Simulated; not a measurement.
System: HfCo2, space group Fd-3m.

```yaml
crystal:
  lattice:
    - [0.00000, 3.44900, 3.44900]
    - [3.44900, 0.00000, 3.44900]
    - [3.44900, 3.44900, 0.00000]
  atoms:
    - { symbol: Hf, position: [0.00000, 0.00000, 0.00000] }
    - { symbol: Hf, position: [0.25000, 0.25000, 0.25000] }
    - { symbol: Co, position: [0.62500, 0.62500, 0.62500] }
    - { symbol: Co, position: [0.12500, 0.62500, 0.62500] }
    - { symbol: Co, position: [0.62500, 0.62500, 0.12500] }
    - { symbol: Co, position: [0.62500, 0.12500, 0.62500] }
```

Level of theory: PBEsol; plane-wave spin-polarised DFT, collinear, default PAW files, exchange couplings from one run's states. Run with cutoff 420 eV, 10×10×10 k-mesh, Fermi-Dirac occupations, smearing width 0.1 eV, search for lower states off, 10×10×10 mesh for the sums, bands up to c90, rigid moments, PAW set soft 2, starting moments 0 0 0.7 0.7 0.7 0.7 μB. The run is spin-polarised. Functional: PBEsol. Couplings at rigid moments, which can miss size and sign. The cell is a database entry; whether it is the phase that this substance takes at low temperature was not checked, so the results belong to this structure alone. The program's own search for lower states was off in the run that this rests on.

In doubt: couplings from runs with rigid moments are approximate, which bears on exchange couplings and what follows from them.

Predict the J_ij.

The strongest coupling is positive, which favours parallel moments, and the two atoms that it joins are parallel in this run. The largest J_ij, 2.67 meV, joins Co and Co at 2.44 Å; values above a tenth of it reach out to 4.88 Å.

Table of the J_ij, nearest shells first. Convention: E = -sum over ordered pairs i != j of J_ij e_i.e_j, unit vectors, each pair twice; J > 0 favours parallel moments.

```tsv
from	to	distance (Å)	count	J_ij (meV)
Co3	Co	2.44	6	2.67
Co3	Co	4.22	12	0.827
Co3	Co	4.88	6	-0.580
Co3	Co	4.88	6	0.0218
Co3	Co	5.45	12	-0.0134
Co3	Co	6.45	24	-0.0148
Co3	Co	6.90	6	-0.0546
Co3	Co	7.32	12	-0.0488
Co3	Co	7.32	6	0.113
```

Wall times in the study that this comes from, which may hold more runs than are used here (PBEsol, spin-polarised, HfCo2, cutoff 420 eV), all on 4 threads of Arm Neoverse V1, shared host:

| run | atoms | k-mesh | runs | wall time |
| --- | --- | --- | --- | --- |
| SCF | 6 | 10×10×10 | 2 | 22 s to 2.2 min each |
| SCF | 12 | 10×10×5 | 1 | 2.4 min |
| SCF | 12 | 10×5×10 | 2 | 2.4 to 4.5 min each |
| SCF, exchange couplings and bands, from a saved state | 6 | 10×10×10 | 4 | 64 s to 41 min each |

Each time is that of one step. Some steps read the files of earlier runs, which need not all be listed here.

[Logs and program files are shortened in this print: banners, set-up blocks, solver, clock and traceback lines can be left out without a mark of their own.]

[Logs are printed without paths, hosts, clocks, repeated set-up lines and the standing remarks that a program may print on its own settings, such as how far it seeks lower states.]

[Hosts, paths, dates, database ids (printed as entryN), source tags and the programs' standing remarks are cut or masked in the printed files.]

[Where a cell is said to come from a database of computed structures, the database is the Materials Project.]
